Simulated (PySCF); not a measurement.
Gas-phase reaction: 2 MgH2 + C4H2 = 2 Mg + C4H6 (butadiene)

Method: PySCF energies plus ideal-gas RRHO corrections (1 bar). † marks an energy on the PBE0/def2-TZVP geometry and frequencies; other levels use their own. MP2 and CCSD(T) freeze the core. 6-31G* has spherical d functions here. All species are closed-shell singlets. For Mg the outer core is correlated in a valence basis, which is rough. MgH2: computed as isolated molecules; such fragments, hydroxides, amides, oligomers or adducts are transient or little studied in the gas. MP2 isn't extrapolated to the basis-set limit. CCSD(T) isn't extrapolated to the basis-set limit.

```json
[
 {"level": "CCSD(T)/def2-SVP†", "ΔH°(298 K), kJ": "___"},
 {"level": "HF/6-31G*", "ΔH°(298 K), kJ": "-404"},
 {"level": "M06-2X/def2-TZVP†", "ΔH°(298 K), kJ": "-411"},
 {"level": "MP2/def2-SVP†", "ΔH°(298 K), kJ": "___"},
 {"level": "PBE/def2-SVP", "ΔH°(298 K), kJ": "-384"},
 {"level": "PBE/def2-TZVP†", "ΔH°(298 K), kJ": "-380"},
 {"level": "r2SCAN/def2-TZVP†", "ΔH°(298 K), kJ": "___"},
 {"level": "ωB97M-V/def2-TZVP†", "ΔH°(298 K), kJ": "-388"},
 {"level": "ωB97X-V/def2-TZVP†", "ΔH°(298 K), kJ": "___"}
]
```

### Question
Fill in the missing entries.

### Answer

- CCSD(T)/def2-SVP†, ΔH°(298 K), kJ: -403
- MP2/def2-SVP†, ΔH°(298 K), kJ: -361
- r2SCAN/def2-TZVP†, ΔH°(298 K), kJ: -353
- ωB97X-V/def2-TZVP†, ΔH°(298 K), kJ: -368
